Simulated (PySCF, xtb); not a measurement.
Mg(Me)(SH) (CH4MgS), SMILES [SH][Mg][CH3].

xtb with GFN2-xTB at its own geometry gives an orbital gap of 2.34 eV and a dipole moment of 4.39 D.

Geometry optimised at PBE0-D3(BJ)/def2-TZVP. One conformer was computed; it need not be the lowest.

Question: What does M06-2X/def2-TZVPD in PySCF give? (Estimate from the structure and the level; the computed values follow.)

Answer: gap 7.37 eV (levels -8.12 and -0.75 eV), dipole 1.81 D.
